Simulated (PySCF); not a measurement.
Gas-phase reaction: 2 Mg + H2 ⇌ 2 MgH

Method: PySCF energies (xtb for GFN2) plus ideal-gas RRHO corrections (1 bar). Table values come from the NASA 1993 polynomials. After a fit of one offset per element over all species, the range-separated, M06-2X, PBE0/def2-QZVP and CCSD(T)/def2-TZVPP enthalpies, where run, lie to one side of the table for MgH (+41 kJ/mol): a fault of the table's entry, another state or a shared error of the levels is possible; this was not checked at source. † marks an energy on the PBE0/def2-TZVP geometry and frequencies; other levels use their own. MP2 freezes the core. 6-31G* has spherical d functions here. Open shells (unrestricted): MgH (multiplicity 2); the rest are closed-shell singlets. GFN2 has no spin-polarisation term. B3LYP is the form with VWN-RPA correlation. For Mg the outer core is correlated in a valence basis, which is rough. For this reaction the table lies outside the span of B3LYP, CCSD(T), M06-2X, MP2, PBE0, r2SCAN, ωB97M-V, ωB97X-V in their largest bases here; which side is off was not settled. MP2 isn't extrapolated to the basis-set limit; its ΔH°(298 K) is 153.6 kJ in def2-SVP and 167.1 kJ in def2-TZVPP. The harmonic model lacks anharmonicity and excited electronic states, which grow with temperature; levels with a mode under 35 cm⁻¹ are left out. The table's entry may be an old estimate for MgH (not checked at source).

```
level              ΔH°(298 K), kJ  minus table  ΔG°(2500 K), kJ
-----------------  --------------  -----------  ---------------
table                        43.9            -            162.9
B3LYP/6-31G*                169.8        125.9            289.7
B3LYP/def2-TZVP†            171.0        127.1            292.2
BLYP/def2-TZVP†             175.6        131.7            296.8
GFN2-xTB                   -167.8       -211.7            -62.3
HF/6-31G*                   108.3         64.4            229.3
HF/def2-TZVP†               112.6         68.7            233.7
M06-2X/def2-TZVP†           183.0        139.1            304.2
MP2/def2-TZVPP†             167.1        123.2            288.3
PBE/def2-SVP                148.7        104.8            269.1
PBE/def2-TZVP†              157.5        113.6            278.7
r2SCAN/def2-TZVP†           124.3         80.4            245.4
```
